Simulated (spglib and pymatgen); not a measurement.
Space group P-1 (No. 2); a = 7.4241 Å, b = 11.3969 Å, c = 12.9573 Å, α = 71.09°, β = 79.16°, γ = 82.69°

```csv
atom,site,symmetry,x,y,z
Ta,2i,1,0.3956,0.5009,0.2442
Ta,2i,1,0.9984,0.0015,0.1231
Ta,2i,1,0.9992,0.0008,0.3766
Se,2i,1,0.2201,0.1148,0.6861
Se,2i,1,0.2500,0.8957,0.2453
Se,2i,1,0.2216,0.1161,0.2022
Se,2i,1,0.0078,0.1970,0.9412
Se,2i,1,0.2700,0.0562,0.9555
Se,2i,1,0.7151,0.0457,0.5185
Se,2i,1,0.0659,0.8042,0.5481
Se,2i,1,0.7408,0.1043,0.2403
Br,2i,1,0.1814,0.4249,0.1530
Br,2i,1,0.6742,0.4038,0.1522
Br,2i,1,0.3602,0.3004,0.4033
Br,2i,1,0.4042,0.4206,0.6623
Br,2i,1,0.1198,0.6031,0.3389
Br,2i,1,0.4225,0.6942,0.0771
```

Primitive lattice vectors (Å):
```
 7.4241   0.0000   0.0000
 1.4503  11.3043   0.0000
 2.4360   3.9217  12.1069
```

Give the reciprocal lattice vectors (with 2π) and the volume of the Brillouin zone.

rows in 1/Å:
```
 0.8463  -0.1086  -0.1351
 0.0000   0.5558  -0.1800
 0.0000   0.0000   0.5190
```

Zone volume 0.2441 Å⁻³.

Reduce the Γ-centred 3×2×2 Monkhorst–Pack mesh by symmetry and time reversal: how many points are left?

8 of 12.

Structure: Materials Project mp-29589, relaxed with DFT. (spglib and pymatgen; tolerance 0.01 Å.)
